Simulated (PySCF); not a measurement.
Gas-phase reaction: 2 (CH3)3SiH + Si2H6 ⇌ 2 (CH3)3Si + 2 SiH4

Energies from PySCF, thermal terms from the rigid-rotor harmonic-oscillator model, ideal gas at 1 bar. † marks an energy on the PBE0/def2-TZVP geometry and frequencies. Open shells (unrestricted): (CH3)3Si (multiplicity 2); the rest are closed-shell singlets. B3LYP is the form with VWN-RPA correlation. (CH3)3Si: computed as isolated molecules; such fragments, hydroxides, amides, oligomers or adducts are transient or little studied in the gas.

ωB97X-V/def2-TZVP† gives ΔH°(298 K) = 350 kJ.

Question: What do B3LYP/def2-TZVP†, r2SCAN/def2-TZVP†, M06-2X/def2-TZVP† give?

Answer: B3LYP/def2-TZVP†: 313 kJ; r2SCAN/def2-TZVP†: 315 kJ; M06-2X/def2-TZVP†: 322 kJ. For scale, ΔH°(298 K) is 350 kJ at this level, 350 kJ at ωB97M-V/def2-TZVP†, and runs from 251 to 364 kJ over the 17 levels computed.
